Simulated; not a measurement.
# Direct or indirect: HfSeO sheet (P3m1)

```
Hf Se O
1.0
     3.46595    0.00000    0.00000
    -1.73297    3.00160    0.00000
     0.00000    0.00000   29.22332
Hf Se O
1 1 1
Cartesian
  1.7330 1.0005 9.8334
  0.0000 0.0000 8.0870
  0.0000 2.0011 10.6405
```

Method: PBE, independent particles, without spin-orbit coupling, line width 0.15 eV (Gaussian). The band structure gives a fundamental gap of 1.15 eV. The spectrum of vertical transitions near the edge:

```
E (eV)  absorbance (%), E ∥ xy
  0.66                    0.00
  0.78                    0.00
  0.90                    0.00
  1.02                    0.00
  1.14                    0.00
  1.26                    0.00
  1.38                    0.01
  1.50                    0.12
  1.62                    1.21
  1.74                    3.90
  1.86                    6.09
  1.98                    6.81
  2.10                    7.30
  2.22                    8.18
  2.34                    9.50
  2.46                   11.28
  2.58                   12.26
  2.70                   10.41
  2.82                    7.45
  2.94                    5.52
```

Problem. Is the gap direct or indirect, and about where do vertical transitions set in?

Solution. Indirect, by the band path, whose least direct gap is 1.72 eV. The curves fit this: they stay near zero above 1.15 eV and rise only from about 1.7 eV, though a forbidden direct transition would look alike. Lines are broadened by 0.15 eV, which spreads the edge, and phonons, which would give weak absorption from the fundamental gap up, are left out.

Cells made by substitution are models, which may or may not match a known phase.

Run times and hardware (PBE, HfSeO, 3 atoms, cutoff 420 eV), all on 4 threads of Arm Neoverse V2, shared host:

| run | k-mesh | dense mesh | wall time |
| --- | --- | --- | --- |
| cell relaxation | 8×8×1 | – | 15 s |
| SCF and bands | 7×7×1 | – | 6.7 s |
| SCF and optical response | 7×7×1 | 18×18×1 | 68 s |

[Logs are printed without paths, hosts, clocks, repeated set-up lines and the standing remarks that a program may print on its own settings, such as how far it seeks lower states.]
